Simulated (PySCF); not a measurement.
H6O3SiSn (SMILES [OH][Sn]([OH])([OH])[SiH3]), singlet, at a GFN2-xTB geometry (such geometries of metal compounds can be far from the true shape) (all electrons, no relativity); CASSCF(8,7)/STO-3G in PySCF.

PySCF was given this input:
```python
from pyscf import gto, scf, mcscf
import numpy

mol = gto.Mole()
mol.atom = '''
    O    -0.765861   -1.288990    1.469172
    Sn   -0.209894   -0.025792    0.019505
    O    -1.119352   -0.743082   -1.612881
    O    -1.223343    1.650093    0.432582
    Si    2.287847    0.281130   -0.212606
    H    -1.316860   -0.884936    2.136966
    H    -1.566993   -1.574305   -1.466272
    H    -1.875733    1.874385   -0.228394
    H     2.729519    1.002005    0.979045
    H     2.864365   -1.058873   -0.294989
    H     2.499022    1.051321   -1.436116
'''
mol.basis = 'sto-3g'
mol.charge = 0
mol.spin = 0
mol.verbose = 4
mol.build()

mf = scf.RHF(mol)
mf.kernel()
mc = mcscf.CASSCF(mf, 7, 8)
mc.fix_spin_(ss=0.0)
mc.kernel()
occ = numpy.linalg.eigvalsh(mc.fcisolver.make_rdm1(mc.ci, mc.ncas, mc.nelecas))[::-1]
ss = mc.fcisolver.spin_square(mc.ci, mc.ncas, mc.nelecas)[0]
print('natural occupations', occ.round(4), ' <S^2>', round(ss, 4))
```

What the program printed (banner, timings and long lists left out):

```
PySCF version 2.14.0

[INPUT] verbose = 4
[INPUT] num. atoms = 11
[INPUT] num. electrons = 94
[INPUT] charge = 0
[INPUT] spin (= nelec alpha-beta = 2S) = 0
[INPUT] symmetry False subgroup None
[INPUT] Mole.unit = angstrom
[INPUT] Symbol           X                Y                Z      unit          X                Y                Z       unit  Magmom
[...]
nuclear repulsion = 650.001439187881
number of shells = 31
number of NR pGTOs = 171
number of NR cGTOs = 57
basis = sto-3g
ecp = {}

******** <class 'pyscf.scf.hf.RHF'> ********
method = RHF
initial guess = minao
damping factor = 0
level_shift factor = 0
DIIS = <class 'pyscf.scf.diis.CDIIS'>
diis_start_cycle = 1
diis_space = 8
diis_damp = 0
SCF conv_tol = 1e-09
SCF conv_tol_grad = None
SCF max_cycles = 50
direct_scf = True
direct_scf_tol = 1e-13
Set gradient conv threshold to 3.16228e-05
Initial guess from minao.
init E= -6456.62498698373
[...]
cycle= 1 E= -6473.67931391245  delta_E= -17.1  |g|= 0.758  |ddm|= 3.77
[...]
cycle= 2 E= -6473.9339160215  delta_E= -0.255  |g|= 0.153  |ddm|= 1.55
[...]
cycle= 3 E= -6473.94460258079  delta_E= -0.0107  |g|= 0.0311  |ddm|= 0.291
[...]
cycle= 4 E= -6473.94526827216  delta_E= -0.000666  |g|= 0.0059  |ddm|= 0.0819
[...]
cycle= 5 E= -6473.94529993607  delta_E= -3.17e-05  |g|= 0.00144  |ddm|= 0.0195
[...]
cycle= 6 E= -6473.94530212971  delta_E= -2.19e-06  |g|= 0.000289  |ddm|= 0.00568
[...]
cycle= 7 E= -6473.94530223044  delta_E= -1.01e-07  |g|= 9.26e-05  |ddm|= 0.00118
[...]
cycle= 8 E= -6473.94530224163  delta_E= -1.12e-08  |g|= 2.36e-05  |ddm|= 0.000416
[...]
cycle= 9 E= -6473.94530224238  delta_E= -7.49e-10  |g|= 3.69e-06  |ddm|= 0.000119
[...]
Extra cycle  E= -6473.94530224236  delta_E= 1.27e-11  |g|= 1.59e-06  |ddm|= 8.89e-06
converged SCF energy = -6473.94530224236

******** <class 'pyscf.mcscf.mc1step.CASSCF'> ********
CAS (4e+4e, 7o), ncore = 43, nvir = 7
max_cycle_macro = 50
max_cycle_micro = 4
conv_tol = 1e-07
conv_tol_grad = None
orbital rotation max_stepsize = 0.02
orbital rotation threshold for CI restart = 0.01
augmented hessian ah_max_cycle = 30
augmented hessian ah_conv_tol = 1e-12
augmented hessian ah_linear dependence = 1e-14
augmented hessian ah_level shift = 1e-08
augmented hessian ah_start_tol = 2.5
augmented hessian ah_start_cycle = 3
augmented hessian ah_grad_trust_region = 3
kf_trust_region = 3
kf_interval = 4
ci_response_space = 4
ci_grad_trust_region = 3
with_dep4 0
natorb = False
canonicalization = True
sorting_mo_energy = False
[...]
CASCI E = -6473.95757274019  S^2 = 0.0000000
[...]
               |grad[o]|=0.000222  |grad[c]|=0.00161  |ddm|=0.000481  |maxRot[o]|=0.0165
macro iter  24 (  9 JK    3 micro), CASSCF E = -6473.99955079584  dE =  1.22801885e-05  S^2 = 0.0000000
               |grad[o]|=0.000177  |grad[c]|=0.000582  |ddm|=0.000988  |maxRot[o]|= 0.03
macro iter  25 ( 20 JK    4 micro), CASSCF E = -6473.99955880169  dE = -8.00584439e-06  S^2 = 0.0000000
               |grad[o]|=0.000453  |grad[c]|=0.00073  |ddm|=0.000305  |maxRot[o]|=0.0165
macro iter  26 (  5 JK    2 micro), CASSCF E = -6473.99956347892  dE = -4.67722839e-06  S^2 = 0.0000000
               |grad[o]|=0.000174  |grad[c]|=0.000361  |ddm|=0.000526  |maxRot[o]|=0.0139
macro iter  27 (  3 JK    1 micro), CASSCF E = -6473.99956699950  dE = -3.52058214e-06  S^2 = 0.0000000
               |grad[o]|=0.00015  |grad[c]|=0.00122  |ddm|=0.000296  |maxRot[o]|=0.0134
macro iter  28 (  4 JK    1 micro), CASSCF E = -6473.99956886433  dE = -1.86483612e-06  S^2 = 0.0000000
               |grad[o]|=0.000102  |grad[c]|=0.000884  |ddm|=0.000199  |maxRot[o]|=0.00973
macro iter  29 (  5 JK    1 micro), CASSCF E = -6473.99956982798  dE = -9.63647835e-07  S^2 = 0.0000000
               |grad[o]|=7.94e-05  |grad[c]|=0.000633  |ddm|=0.000118  |maxRot[o]|=0.0073
macro iter  30 (  5 JK    1 micro), CASSCF E = -6473.99957032502  dE = -4.97037036e-07  S^2 = 0.0000000
               |grad[o]|=5.98e-05  |grad[c]|=0.000453  |ddm|=7.98e-05  |maxRot[o]|=0.00534
macro iter  31 (  5 JK    1 micro), CASSCF E = -6473.99957058421  dE = -2.59185981e-07  S^2 = 0.0000000
               |grad[o]|=4.81e-05  |grad[c]|=0.000327  |ddm|=5.84e-05  |maxRot[o]|=0.00381
macro iter  32 (  4 JK    1 micro), CASSCF E = -6473.99957071409  dE = -1.29885848e-07  S^2 = 0.0000000
               |grad[o]|=3.53e-05  |grad[c]|=0.000231  |ddm|=3.71e-05  |maxRot[o]|=0.00281
macro iter  33 (  4 JK    1 micro), CASSCF E = -6473.99957078065  dE = -6.65595508e-08  S^2 = 0.0000000
               |grad[o]|=3.39e-05  |grad[c]|=0.000164  |ddm|=3.07e-05  |maxRot[o]|=0.00193
1-step CASSCF converged in  33 macro (331 JK  83 micro) steps
CASSCF canonicalization
Density matrix diagonal elements [1.9881964  1.96715859 1.96111503 1.97445123 0.04623951 0.03088319
 0.03195606]
CASSCF energy = -6473.99957078065
CASCI E = -6473.99957078065  E(CI) = -12.6320607822208  S^2 = 0.0000000
natural occupations [1.9965 1.9751 1.962  1.9606 0.0456 0.031  0.0292]  <S^2> 0.0
```
